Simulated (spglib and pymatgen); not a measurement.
```cif
data_Al8Ca4O40Si12
_chemical_formula_sum 'Ca4 Al8 Si12 O40'
_space_group_name_H-M_alt 'Cc'
_space_group_IT_number 9
_space_group_name_Hall 'C -2yc'
_cell_length_a 6.58590
_cell_length_b 16.56876
_cell_length_c 9.17854
_cell_angle_alpha 90.000
_cell_angle_beta 106.536
_cell_angle_gamma 90.000
loop_
_space_group_symop_operation_xyz
  'x, y, z'
  'x, -y, z+1/2'
  'x+1/2, y+1/2, z'
  'x+1/2, -y+1/2, z+1/2'
loop_
_atom_site_label
_atom_site_type_symbol
_atom_site_symmetry_multiplicity
_atom_site_Wyckoff_symbol
_atom_site_fract_x
_atom_site_fract_y
_atom_site_fract_z
_atom_site_occupancy
Ca1 Ca 4 a 0.29930 0.38340 0.34960 1
Al1 Al 4 a 0.31480 0.09840 0.70560 1
Al2 Al 4 a 0.16600 0.15320 0.28260 1
Si1 Si 4 a 0.36860 0.38650 0.00290 1
Si2 Si 4 a 0.48130 0.01380 0.44840 1
Si3 Si 4 a 0.49670 0.23320 0.53870 1
O1 O 4 a 0.03650 0.09730 0.67260 1
O2 O 4 a 0.47140 0.63910 0.37340 1
O3 O 4 a 0.23680 0.52750 0.45470 1
O4 O 4 a 0.20870 0.31820 0.03690 1
O5 O 4 a 0.32510 0.23880 0.36990 1
O6 O 4 a 0.45520 0.03430 0.61420 1
O7 O 4 a 0.40990 0.19310 0.67020 1
O8 O 4 a 0.32320 0.06750 0.31760 1
O9 O 4 a 0.45790 0.08170 0.89840 1
O10 O 4 a 0.05440 0.17160 0.08340 1
```

### Question
Compute the powder pattern for Cu Kα radiation (λ = 1.54184 Å).

### Answer
Simulated powder pattern, Cu Kα, λ = 1.54184 Å (kinematic, ideal powder, no thermal factors, no anomalous dispersion; the 30 strongest lines at most, above 1 %, up to 2θ = 90°):

| 2θ (°) | d (Å) | I/Imax (%) | hkl |
|---|---|---|---|
| 14.69 | 6.032 | 93 | (021) |
| 15.02 | 5.900 | 9.1 | (110) |
| 15.70 | 5.643 | 100 | (-1 1 1) |
| 20.18 | 4.399 | 12 | (002) |
| 20.23 | 4.390 | 8.3 | (111) |
| 21.38 | 4.157 | 48 | (130) |
| 21.45 | 4.142 | 14 | (040) |
| 21.75 | 4.086 | 36 | (-1 1 2) |
| 21.87 | 4.064 | 18 | (-1 3 1) |
| 23.74 | 3.748 | 8.9 | (041) |
| 25.35 | 3.513 | 16 | (131) |
| 28.27 | 3.157 | 16 | (200) |
| 28.35 | 3.148 | 21 | (112) |
| 29.26 | 3.052 | 8.8 | (-2 2 1) |
| 29.62 | 3.016 | 21 | (042) |
| 29.77 | 3.001 | 22 | (-2 0 2) |
| 30.21 | 2.959 | 15 | (-1 1 3) |
| 30.47 | 2.934 | 19 | (150) |
| 32.28 | 2.773 | 11 | (132) |
| 33.45 | 2.679 | 15 | (151) |
| 33.94 | 2.641 | 13 | (-1 3 3) |
| 34.42 | 2.605 | 12 | (-1 5 2) |
| 34.54 | 2.596 | 10 | (221) |
| 35.76 | 2.511 | 8.6 | (240) |
| 37.71 | 2.386 | 26 | (113) |
| 40.71 | 2.216 | 7.8 | (170) |
| 43.07 | 2.100 | 7.9 | (171) |
| 44.96 | 2.016 | 8.7 | (081) |
| 45.67 | 1.986 | 10 | (-3 1 3) |
| 53.21 | 1.721 | 8.0 | (025) |

Coordinates from mp-1195158 of the Materials Project (computed, not measured). Worked out with spglib and pymatgen to 0.01 Å.
